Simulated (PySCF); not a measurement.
Gas-phase reaction: TiCl4 + NH + 2 H ⇌ TiCl4.NH3

Energies from PySCF (xtb for GFN2), thermal terms from the rigid-rotor harmonic-oscillator model, ideal gas at 1 bar. † marks an energy on the PBE0/def2-TZVP geometry and frequencies; other levels use their own. Open shells (unrestricted): NH (multiplicity 3), H (multiplicity 2); the rest are closed-shell singlets. GFN2 has no spin-polarisation term. B3LYP is the form with VWN-RPA correlation. Adducts (TiCl4.NH3) have no counterpoise correction, and HF, PBE, BLYP, B3LYP and PBE0 lack dispersion. TiCl4.NH3: computed as isolated molecules; such fragments, hydroxides, amides, oligomers or adducts are transient or little studied in the gas.

```tsv
level	ΔH°(298 K), kJ
B3LYP/def2-TZVP†	-869
GFN2-xTB	___
M06-2X/def2-TZVP†	-903
PBE/def2-SVP	-897
PBE0/def2-QZVP†	___
PBE0/def2-SVP†	___
PBE0/def2-TZVP	___
r2SCAN/def2-TZVP†	-878
```

Q: Complete the blanks.

A: 
- GFN2-xTB, ΔH°(298 K), kJ: -1214
- PBE0/def2-QZVP†, ΔH°(298 K), kJ: -874
- PBE0/def2-SVP†, ΔH°(298 K), kJ: -886
- PBE0/def2-TZVP, ΔH°(298 K), kJ: -871
